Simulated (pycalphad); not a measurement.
Computed with pycalphad from the COST 507 light-alloy database (1999), at 1 atm. The data set is of 1999 and partly superseded.

Molar enthalpy of Zn-85.12Sn (wt.%) in equilibrium (SER reference):

```csv
T (K),H (kJ/mol),phases
900,26.00,LIQUID
870,25.17,LIQUID
840,24.34,LIQUID
810,23.52,LIQUID
780,22.69,LIQUID
750,21.86,LIQUID
720,21.04,LIQUID
690,20.21,LIQUID
660,19.38,LIQUID
630,18.56,LIQUID
600,17.74,LIQUID
570,16.92,LIQUID
540,16.10,LIQUID
530,15.83,LIQUID
510,14.60,LIQUID + HCP_ZN
480,12.71,LIQUID + HCP_ZN
470,4.85,BCT_A5 + HCP_ZN
460,4.55,BCT_A5 + HCP_ZN
450,4.26,BCT_A5 + HCP_ZN
420,3.39,BCT_A5 + HCP_ZN
390,2.53,BCT_A5 + HCP_ZN
360,1.69,BCT_A5 + HCP_ZN
330,0.87,BCT_A5 + HCP_ZN
300,0.06,BCT_A5 + HCP_ZN
```

Cooling from 530 K to 470 K, across the freezing range, releases 11.0 kJ/mol, or 104 J/g. The slope is 27 J/(mol K) in the liquid and 30 J/(mol K) just below the solidus, where it includes any heat of precipitation. Liquidus 525 K, solidus 472 K. Changes were sought between steps of 10 K, so a narrower field can be missed.

HCP_ZN is hcp (Zn); BCT_A5 is bct (Sn).
